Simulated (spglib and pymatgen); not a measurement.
**Ca3Eu: one structure**

Space group P6₃/mmc (No. 194); a = b = 7.9248 Å, c = 6.5304 Å, α = β = 90.00°, γ = 120.00°

| atom | site | symmetry | x | y | z |
|---|---|---|---|---|---|
| Ca | 6h | mm2 | 0.1666 | 0.3331 | 0.2500 |
| Eu | 2d | -6m2 | 0.6667 | 0.3333 | 0.2500 |

Q: Which reflections appear in the electron diffraction pattern down [110]?

A: one of each Friedel pair, out to 0.53 1/Å (kinematic intensities, thin crystal, no double diffraction; above 0.5 % of the strongest):

```
hkl      g (1/Å)  d (Å)  I (%)
-------  -------  -----  -----
1 -1 0     0.146  6.863    1.2
1 -1 1     0.211  4.731    2.9
1 -1 -1    0.211  4.731    2.9
2 -2 0     0.291  3.432     27
002        0.306  3.265    100
2 -2 1     0.329  3.038     66
2 -2 -1    0.329  3.038     66
1 -1 2     0.339  2.949    0.7
1 -1 -2    0.339  2.949    0.7
2 -2 2     0.423  2.365     14
2 -2 -2    0.423  2.365     14
3 -3 0     0.437  2.288    2.1
1 -1 3     0.482  2.075    1.4
1 -1 -3    0.482  2.075    1.4
3 -3 2     0.534  1.874    1.6
3 -3 -2    0.534  1.874    1.6
```

Coordinates from mp-1183960 of the Materials Project (computed, not measured). (spglib and pymatgen; tolerance 0.01 Å.)
